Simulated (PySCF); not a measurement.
Gas-phase reaction: Si₂C + 5 CH₃ + 3 H = 2 (CH₃)₃Si

Computed with PySCF and rigid-rotor harmonic-oscillator thermochemistry at 1 bar. † marks an energy on the PBE0/def2-TZVP geometry and frequencies. Open shells (unrestricted): CH₃ (multiplicity 2), H (multiplicity 2), (CH₃)₃Si (multiplicity 2); the rest are closed-shell singlets. (CH₃)₃Si: computed as isolated molecules; such fragments, hydroxides, amides, oligomers or adducts are transient or little studied in the gas.

M06-2X/def2-TZVP† gives ΔH°(298 K) = -1906 kJ.

Q: What do PBE0/def2-QZVP†, ωB97M-V/def2-TZVP†, ωB97X-V/def2-TZVP† give?

A: PBE0/def2-QZVP†: -1899 kJ; ωB97M-V/def2-TZVP†: -1898 kJ; ωB97X-V/def2-TZVP†: -1950 kJ. For scale, ΔH°(298 K) is -1906 kJ at this level, -1898 kJ at ωB97M-V/def2-TZVP†, and runs from -2257 to -1455 kJ over the 19 levels computed.
